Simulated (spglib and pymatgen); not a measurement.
Space group Cmcm (No. 63); a = 5.511 Å, b = 12.435 Å, c = 10.978 Å, α = 90.00°, β = 90.00°, γ = 90.00°

```json
[
 {"atom": "Li", "site": "4c", "symmetry": "m2m", "x": "0.0000", "y": "0.2116", "z": "0.7500"},
 {"atom": "Bi", "site": "8f", "symmetry": "m..", "x": "0.0000", "y": "0.3428", "z": "0.0064"},
 {"atom": "Bi", "site": "4c", "symmetry": "m2m", "x": "0.0000", "y": "0.1456", "z": "0.2500"},
 {"atom": "Cl", "site": "4c", "symmetry": "m2m", "x": "0.0000", "y": "0.5136", "z": "0.2500"},
 {"atom": "Cl", "site": "4a", "symmetry": "2/m..", "x": "0.0000", "y": "0.0000", "z": "0.0000"},
 {"atom": "O", "site": "16h", "symmetry": "1", "x": "0.2462", "y": "0.2423", "z": "0.1237"}
]
```

Describe the stacking of atomic layers parallel to (100) and the surface mesh of an ideal cut.

Surface mesh 10.978 Å × 12.435 Å, angle 90.0°, area 136.51 Å². The stacking repeats (up to a lateral shift) every 2.755 Å. Layers (atoms within 0.1 Å grouped), per mesh:

| layer | height (Å) | atoms | gap to next (Å) |
|---|---|---|---|
| 1 | 0.00 | Bi6 Cl4 Li2 | 1.38 |
| 2 | 1.38 | O8 | 1.38 |

Structure: Materials Project mp-754206, relaxed with DFT. By spglib and pymatgen, symprec 0.01 Å.
